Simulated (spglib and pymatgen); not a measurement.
Consider the following.

```
CELL_PARAMETERS angstrom
      2.07800     1.19974     6.65972
     -2.07800     1.19974     6.65972
      0.00000    -2.39947     6.65972
ATOMIC_POSITIONS crystal
  Na 0.00000 0.00000 0.00000
  Pr 0.50000 0.50000 0.50000
  S  0.24546 0.24546 0.24546
  S  0.75454 0.75454 0.75454
```

Problem. Find the space group, the conventional cell and the occupied Wyckoff positions.

Solution. Trigonal, point group -3m, Pearson symbol hR4; the primitive cell holds 4 atoms. Sites, in one of the equivalent choices of origin:

Space group R-3m, hexagonal axes (No. 166); a = b = 4.1560 Å, c = 19.9792 Å, α = β = 90.00°, γ = 120.00°

```csv
atom,site,symmetry,x,y,z
Na,3a,-3m,0.0000,0.0000,0.0000
Pr,3b,-3m,0.0000,0.0000,0.5000
S,6c,3m,0.0000,0.0000,0.2455
```

Coordinates from mp-1220912 of the Materials Project (computed, not measured). Analysis: spglib and pymatgen, 0.01 Å.
